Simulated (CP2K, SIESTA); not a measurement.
A CP2K input for a self-consistent single point of a sheet of SnSe2 (3 atoms in the cell) (DFT PBE, GPW, DZVP-MOLOPT-SR-GTH basis, GTH-PBE potentials (GTH_POTENTIALS)):

```
&GLOBAL
  PROJECT run
  RUN_TYPE ENERGY_FORCE
  PRINT_LEVEL MEDIUM
&END GLOBAL
&FORCE_EVAL
  METHOD Quickstep
  STRESS_TENSOR ANALYTICAL
  &DFT
    BASIS_SET_FILE_NAME BASIS_MOLOPT
    POTENTIAL_FILE_NAME GTH_POTENTIALS
    &QS
      METHOD GPW
      EPS_DEFAULT 1E-10
    &END QS
    &MGRID
      CUTOFF 400
      REL_CUTOFF 50
      NGRIDS 5
    &END MGRID
    &SCF
      SCF_GUESS ATOMIC
      EPS_SCF 1E-6
      MAX_SCF 100
      ADDED_MOS 4
      &DIAGONALIZATION
        ALGORITHM STANDARD
      &END DIAGONALIZATION
      &MIXING
        METHOD BROYDEN_MIXING
        ALPHA 0.3
        NBUFFER 8
      &END MIXING
      &SMEAR ON
        METHOD GAUSSIAN
        SIGMA [eV] 0.1
      &END SMEAR
    &END SCF
    &KPOINTS
      SCHEME MONKHORST-PACK 5 5 1
    &END KPOINTS
    &XC
      &XC_FUNCTIONAL PBE
      &END XC_FUNCTIONAL
    &END XC
    &PRINT
      &MO
        EIGENVALUES T
        OCCUPATION_NUMBERS T
        NDIGITS 8
        FILENAME mo
        &EACH
          QS_SCF 0
        &END EACH
        ADD_LAST NUMERIC
      &END MO
      &MULLIKEN ON
      &END MULLIKEN
    &END PRINT
  &END DFT
  &SUBSYS
    &CELL
      A 3.73621400 0.00000000 0.00000000
      B -1.86810600 3.23565600 0.00000000
      C 0.00000000 0.00000000 17.09973600
      PERIODIC XYZ
    &END CELL
    &COORD
      SCALED
      Sn      -0.00089900    -0.01312300     0.50141200
      Se       0.33571900     0.67533900     0.58579600
      Se       0.66518000     0.33778400     0.41279200
    &END COORD
    &KIND Sn
      BASIS_SET DZVP-MOLOPT-SR-GTH-q4
      POTENTIAL GTH-PBE-q4
    &END KIND
    &KIND Se
      BASIS_SET DZVP-MOLOPT-SR-GTH-q6
      POTENTIAL GTH-PBE-q6
    &END KIND
  &END SUBSYS
  &PRINT
    &FORCES ON
    &END FORCES
    &STRESS_TENSOR ON
    &END STRESS_TENSOR
  &END PRINT
&END FORCE_EVAL
```

Task: Give the SIESTA input for the same structure, mesh, smearing and functional.

Result: One input that does it (others would too):

```
# files in the folder: Sn.psml Se.psml (PseudoDojo PBE standard)
SystemName  SnSe2
SystemLabel siesta

NumberOfAtoms                3
NumberOfSpecies              2
%block ChemicalSpeciesLabel
  1 50 Sn
  2 34 Se
%endblock ChemicalSpeciesLabel
LatticeConstant              1.0 Ang
%block LatticeVectors
     3.736214000    0.000000000    0.000000000
    -1.868106000    3.235656000    0.000000000
     0.000000000    0.000000000   17.099736000
%endblock LatticeVectors
AtomicCoordinatesFormat      Ang
%block AtomicCoordinatesAndAtomicSpecies
     0.021156299   -0.042461514    8.574012827  1
    -0.007286810    2.185164687   10.016956950  2
     1.854238511    1.092952826    7.058634223  2
%endblock AtomicCoordinatesAndAtomicSpecies

XC.functional                GGA
XC.authors                   PBE
PAO.BasisSize                DZP
PAO.EnergyShift              0.005 Ry
MeshCutoff                   350 Ry
%block kgrid.MonkhorstPack
    5   0   0  0.0
    0   5   0  0.0
    0   0   1  0.0
%endblock kgrid.MonkhorstPack
OccupationFunction           MP
OccupationMPOrder            0
ElectronicTemperature        1160.45 K

MaxSCFIterations             150
SCF.Mixer.Method             Pulay
SCF.Mixer.Weight             0.2
SCF.Mixer.History            8
SCF.DM.Tolerance             1.0E-04
Diag.ParallelOverK           true
WriteForces                  true
Charge.Mulliken              end
```

Basis, cutoffs, solver keys and any potentials are the target program's own. This input uses DFT, GGA PBE, numerical atomic orbitals DZP, PseudoDojo PBE standard norm-conserving potentials (rewritten from UPF to PSML).

The starting cell was generated: these elements placed on a structure prototype, without a prior relaxation; it need not be a known phase or ordering of this composition. Its atoms were displaced at random. For this run, on top of that: lattice scaled in the plane by 0.98.
